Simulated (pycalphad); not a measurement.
Computed with pycalphad from the COST 507 light-alloy database (1999), at 1 atm. The data set is of 1999 and partly superseded. Amounts are mole fractions of atoms.

Question: Compare equilibrium and Scheil-Gulliver solidification of Ti-19.31Mn (wt.%).

Answer: Both start at the liquidus, 1715 K. In full equilibrium the last liquid goes at 1570 K (range 145 K), and at 1550 K the alloy holds BCC_A2. With no diffusion in the solid (Scheil-Gulliver, steps of 4 K) the liquid lasts to an invariant point at 1456 K (range 259 K), where the last 0.12 of it freezes; the solid then holds BCC_A2 0.95, BETA_TIMN 0.05.

| last step ahead of the change, T (K) | liquid left there | liquid composition there (wt.%) | solids forming below it |
|---|---|---|---|
| 1715 | 1.00 | 19.3 Mn | BCC_A2 |
| 1456 | 0.12 | 41.3 Mn | BCC_A2 + BETA_TIMN |
Solids once formed stay as they are in this model, so peritectic reactions do not proceed; the changes are located to one step.

BCC_A2 is bcc.
